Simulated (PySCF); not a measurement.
Gas-phase reaction: GeO₂ = GeO + O

Method: PySCF energies plus ideal-gas RRHO corrections (1 bar). † marks an energy on the PBE0/def2-TZVP geometry and frequencies. MP2 freezes the core. Open shells (unrestricted): O (multiplicity 3); the rest are closed-shell singlets. Spin-orbit splitting is ignored; it lowers the true energy and changes the entropy of O. Ge: all electrons, no relativistic terms. GeO₂: computed as isolated molecules; such fragments, hydroxides, amides, oligomers or adducts are transient or little studied in the gas. MP2 isn't extrapolated to the basis-set limit.

HF/def2-TZVP† gives ΔH°(298 K) = 40 kJ.

Q: What do ωB97M-V/def2-TZVP†, r2SCAN/def2-TZVP†, MP2/def2-SVP† give?

A: ωB97M-V/def2-TZVP†: 286 kJ; r2SCAN/def2-TZVP†: 319 kJ; MP2/def2-SVP†: 287 kJ. For scale, ΔH°(298 K) is 40 kJ at this level, 286 kJ at ωB97M-V/def2-TZVP†, and runs from 0 to 641 kJ over the 20 levels computed.
